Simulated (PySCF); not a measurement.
Gas-phase reaction: 2 H₃SiN(CH₃)₂ ⇌ N₂ + 4 CH₃ + Si₂H₆

Method: PySCF energies plus ideal-gas RRHO corrections (1 bar). † marks an energy on the PBE0/def2-TZVP geometry and frequencies; other levels use their own. MP2 freezes the core. 6-31G* has spherical d functions here. Open shells (unrestricted): CH₃ (multiplicity 2); the rest are closed-shell singlets. MP2 isn't extrapolated to the basis-set limit; its ΔH°(298 K) is 696.3 kJ in def2-SVP and 727.0 kJ in def2-TZVPP. The harmonic model lacks anharmonicity and excited electronic states, which grow with temperature; levels with a mode under 35 cm⁻¹ are left out. Internal rotation in H₃SiN(CH₃)₂, Si₂H₆ is treated as a harmonic vibration of one conformer, which makes the entropy rough.

ΔH° and ΔS° at 298 K: HF/6-31G* 389 kJ, 604 J/K; M06-2X/def2-TZVP† 747 kJ, 589 J/K; MP2/def2-TZVPP† 727 kJ, 589 J/K; PBE/def2-SVP 750 kJ, 595 J/K; LDA/def2-TZVP† 986 kJ, 589 J/K.

Q: With the heat capacities included, give log10 K (1 bar) at 500, 1200, 1600, 2000, 2500 K from HF/6-31G*, M06-2X/def2-TZVP†, MP2/def2-TZVPP†, PBE/def2-SVP, LDA/def2-TZVP†.

A: 
```csv
T (K),HF/6-31G*,M06-2X/def2-TZVP†,MP2/def2-TZVPP†,PBE/def2-SVP,LDA/def2-TZVP†
500,-8.7,-47.0,-44.9,-47.0,-71.9
1200,15.7,-1.1,-0.2,-1.0,-11.5
1600,19.8,6.9,7.5,7.0,-0.9
2000,22.2,11.5,12.0,11.6,5.3
2500,24.0,15.1,15.5,15.2,10.1
```
